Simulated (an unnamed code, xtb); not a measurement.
PBE against PBE0 for Al2(mu-OMe)2H4, multiplicity 1. Each level is taken at its own relaxed geometries (xtb for GFN2-xTB; the unnamed code for the rest; where no basis is named, def2-TZVP; DFT functionals carry a dispersion term only where D3 is named).

The structure compared is the lowest at PBE0 among those that both levels reach and that pass the checks made (modes over 15 cm⁻¹, clear bonding, no singlet with degenerate open orbitals and, where defined, T1 under 0.022 for singlets or 0.03 for open shells and <S²> within 0.1 of the pure value). Its geometry at PBE0:

```xyz
16

Al     1.3832    -0.2192    -0.0450
Al    -1.3831     0.2193     0.0447
O      0.1832     1.1818    -0.1291
C      0.4096     2.5441     0.1907
H      0.4781     3.1346    -0.7254
H     -0.4099     2.9255     0.8045
H      1.3392     2.6464     0.7555
H      2.2377    -0.0812     1.2874
H      2.0675    -0.6017    -1.4270
O     -0.1831    -1.1817     0.1288
C     -0.4095    -2.5441    -0.1907
H     -0.4723    -3.1352     0.7253
H     -1.3421    -2.6472    -0.7504
H      0.4071    -2.9241    -0.8092
H     -2.0674     0.6013     1.4268
H     -2.2380     0.0810    -1.2874
```
Charge 0, spin multiplicity 1.

| quantity | GFN2-xTB | PBE | PBE0 | PBE − PBE0 |
|---|---|---|---|---|
| mean Al–H bond (Å) | 1.543 | 1.598 | 1.589 | +0.009 |
| mean C–H bond (Å) | 1.092 | 1.100 | 1.092 | +0.008 |
| mean O–Al bond (Å) | 1.837 | 1.867 | 1.847 | +0.021 |
| mean O–C bond (Å) | 1.418 | 1.435 | 1.418 | +0.017 |
| highest mode (cm⁻¹) | 2986 | 3037 | 3125 | -88 |
| harmonic zero-point energy (kcal/mol) | 68.22 | 69.79 | 72.08 | -2.28 |

The ab initio and DFT runs are restricted. Only some starts were tried; other isomers or loose complexes may lie lower. Modes are matched by rank, not by symmetry. 

PBE0 is itself an approximate functional, so these are differences between two approximations. Differences are taken before rounding.
Bonds are judged by distance (1.2 times the sum of covalent radii, 1.32 for bridging hydrogen, 1.5 where pieces are held stiffly; atoms across a flat four-ring of two O, N, S or halogen bridges, and doubly bridged s-block atoms, are not joined).
